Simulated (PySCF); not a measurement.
Gas-phase reaction: Ga(OH)₃ + HOCl = GaH₂Cl + 2 O₂ + 2 H

Method: PySCF energies plus ideal-gas RRHO corrections (1 bar). † marks an energy on the PBE0/def2-TZVP geometry and frequencies; other levels use their own. MP2 and CCSD(T) freeze the core. 6-31G* has spherical d functions here. Open shells (unrestricted): O₂ (multiplicity 3), H (multiplicity 2); the rest are closed-shell singlets. B3LYP is the form with VWN-RPA correlation. Ga: all electrons, no relativistic terms. Ga(OH)₃, GaH₂Cl: computed as isolated molecules; such fragments, hydroxides, amides, oligomers or adducts are transient or little studied in the gas. MP2 isn't extrapolated to the basis-set limit; its ΔH°(298 K) is 1054.1 kJ in def2-SVP and 1188.1 kJ in def2-TZVPP. CCSD(T) isn't extrapolated to the basis-set limit; its ΔH°(298 K) is 1040.1 kJ in def2-SVP and 1159.6 kJ in def2-TZVPP. The harmonic model lacks anharmonicity and excited electronic states, which grow with temperature; levels with a mode under 35 cm⁻¹ are left out.

```tsv
level	ΔE electronic, kJ	ΔH°(298 K), kJ	ΔS°(298 K), J/K	ΔG°(1200 K), kJ
B3LYP/def2-TZVP†	1158	1086	351	656
CCSD(T)/def2-SVP†	1112	1040	351	610
HF/6-31G*	855	780	355	346
HF/def2-TZVP†	938	867	351	437
MP2/def2-SVP†	1126	1054	351	624
PBE/def2-SVP	1061	992	348	567
PBE0/def2-QZVP†	1167	1095	351	666
ωB97X-V/def2-TZVP†	1160	1088	351	658
```
ΔH° is lowest at HF/6-31G* and highest at PBE0/def2-QZVP†. No reference value is set beside these.
